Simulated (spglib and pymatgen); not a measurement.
Space group P6₃/mmc (No. 194); a = 8.3870 Å, b = 8.3870 Å, c = 8.2347 Å, α = 90.00°, β = 90.00°, γ = 120.00°

| atom | site | symmetry | x | y | z |
|---|---|---|---|---|---|
| Nd | 2b | -6m2 | 0.0000 | 0.0000 | 0.2500 |
| Nd | 2d | -6m2 | 0.6667 | 0.3333 | 0.2500 |
| Mn | 4f | 3m. | 0.3333 | 0.6667 | 0.1155 |
| Mn | 6g | .2/m. | 0.5000 | 0.5000 | 0.5000 |
| Co | 12j | m.. | 0.0467 | 0.3768 | 0.2500 |
| Co | 12k | .m. | 0.3324 | 0.1662 | 0.0117 |

Compute the powder pattern for Fe Kα radiation (λ = 1.93735 Å).

Simulated powder pattern, Fe Kα, λ = 1.93735 Å (kinematic, ideal powder, no thermal factors, no anomalous dispersion; the 30 strongest lines at most, above 1 %, up to 2θ = 90°):

| 2θ (°) | I/Imax (%) | hkl |
|---|---|---|
| 27.21 | 2.2 | (0002) |
| 33.90 | 11 | (2 0 -2 1) |
| 38.50 | 41 | (1 1 -2 2) |
| 41.67 | 7.4 | (2 0 -2 2) |
| 43.67 | 9.8 | (2 1 -3 1) |
| 44.33 | 5.2 | (1 0 -1 3) |
| 47.17 | 37 | (3 0 -3 0) |
| 50.19 | 5.5 | (2 1 -3 2) |
| 52.51 | 28 | (2 0 -2 3) |
| 55.03 | 58 | (2 2 -4 0) |
| 55.31 | 100 | (3 0 -3 2) |
| 56.14 | 34 | (0004) |
| 58.56 | 1.6 | (1 0 -1 4) |
| 59.87 | 15 | (2 1 -3 3) |
| 62.46 | 20 | (2 2 -4 2) |
| 63.23 | 3.0 | (1 1 -2 4) |
| 65.49 | 2.6 | (2 0 -2 4) |
| 66.22 | 3.9 | (4 0 -4 1) |
| 72.05 | 4.2 | (2 1 -3 4) |
| 72.76 | 6.6 | (3 2 -5 1) |
| 74.18 | 1.8 | (1 0 -1 5) |
| 75.35 | 1.7 | (4 1 -5 0) |
| 76.29 | 6.4 | (3 0 -3 4) |
| 77.68 | 2.2 | (3 2 -5 2) |
| 81.82 | 18 | (4 1 -5 2) |
| 82.51 | 18 | (2 2 -4 4) |
| 85.24 | 1.7 | (5 0 -5 1) |
| 85.70 | 10 | (3 2 -5 3) |
| 86.61 | 7.0 | (2 1 -3 5) |
| 87.73 | 3.6 | (3 3 -6 0) |

Structure: Materials Project mp-1201029, relaxed with DFT. Worked out with spglib and pymatgen to 0.01 Å.
